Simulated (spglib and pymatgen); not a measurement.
Space group P4/mmm (No. 123); a = b = 4.733 Å, c = 12.198 Å, α = β = γ = 90.00°

```
atom  site  symmetry       x       y       z
----  ----  --------  ------  ------  ------
Ce      2g       4mm  0.0000  0.0000  0.3090
In      4i      2mm.  0.0000  0.5000  0.1226
In      2h       4mm  0.5000  0.5000  0.3054
In      2e      mmm.  0.0000  0.5000  0.5000
Pd      1a     4/mmm  0.0000  0.0000  0.0000
```

How many optical modes are there at Γ, of which symmetry, and which show in IR and Raman spectra?

Point group 4/mmm, 11 atoms in the primitive cell, 33 modes. Γ = 3A1g + B1g + 4Eg + 5A2u + 2B2u + 7Eu. Acoustic: A2u + Eu. IR active: 4A2u + 6Eu. Raman active: 3A1g + B1g + 4Eg. Silent: 2B2u. (Labels as in phonopy's character tables, standard setting.)

Structure: Materials Project mp-1102172, relaxed with DFT. (spglib and pymatgen; tolerance 0.01 Å.)
